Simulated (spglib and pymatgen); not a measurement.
**LaGd(ClO)₂: one structure**

```
CELL_PARAMETERS angstrom
      4.04594     0.00000     0.00000
      0.00000     4.04594     0.00000
      0.00000     0.00000     6.91765
ATOMIC_POSITIONS crystal
  La 0.00000 0.00000 0.17470
  Gd 0.50000 0.50000 0.83264
  Cl 0.00000 0.00000 0.63213
  Cl 0.50000 0.50000 0.37103
  O  0.50000 0.00000 0.99405
  O  0.00000 0.50000 0.99405
```

Q: Compute the reciprocal basis b1, b2, b3 (a_i·b_j = 2π δ_ij).

A: rows in 1/Å:
```
1.5530  0.0000  0.0000
0.0000  1.5530  0.0000
0.0000  0.0000  0.9083
```

Zone volume 2.190 Å⁻³.

Q: Reduce the Γ-centred 8×8×5 Monkhorst–Pack mesh by symmetry and time reversal: how many points are left?

A: 45 of 320.

Structure: Materials Project mp-1222800, relaxed with DFT. (spglib and pymatgen; tolerance 0.01 Å.)
